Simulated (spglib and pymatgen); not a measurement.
Here is the system:

```
MnPd3
1.0
   -1.96073     1.96073     7.78242
    1.96073    -1.96073     7.78242
    1.96073     1.96073    -7.78242
Mn Pd
2 6
Direct
  0.12374   0.12374   0.00000
  0.87626   0.87626   0.00000
  0.37457   0.37457   0.00000
  0.62543   0.62543   0.00000
  0.00000   0.50000   0.50000
  0.50000   0.00000   0.50000
  0.25000   0.75000   0.50000
  0.75000   0.25000   0.50000
```

Problem. What is the symmetry of this crystal? Give space group, standard cell and sites.

Solution. Tetragonal, point group 4/mmm, Pearson symbol tI16; the primitive cell holds 8 atoms. Sites, in one of the equivalent choices of origin:

Space group I4/mmm (No. 139); a = 3.9215 Å, b = 3.9215 Å, c = 15.5648 Å, α = 90.00°, β = 90.00°, γ = 90.00°

```json
[
 {"atom": "Mn", "site": "4e", "symmetry": "4mm", "x": "0.0000", "y": "0.0000", "z": "0.1237"},
 {"atom": "Pd", "site": "4e", "symmetry": "4mm", "x": "0.0000", "y": "0.0000", "z": "0.3746"},
 {"atom": "Pd", "site": "4c", "symmetry": "mmm.", "x": "0.0000", "y": "0.5000", "z": "0.0000"},
 {"atom": "Pd", "site": "4d", "symmetry": "-4m2", "x": "0.0000", "y": "0.5000", "z": "0.2500"}
]
```

Coordinates from mp-31138 of the Materials Project (computed, not measured). Analysis: spglib and pymatgen, 0.01 Å.
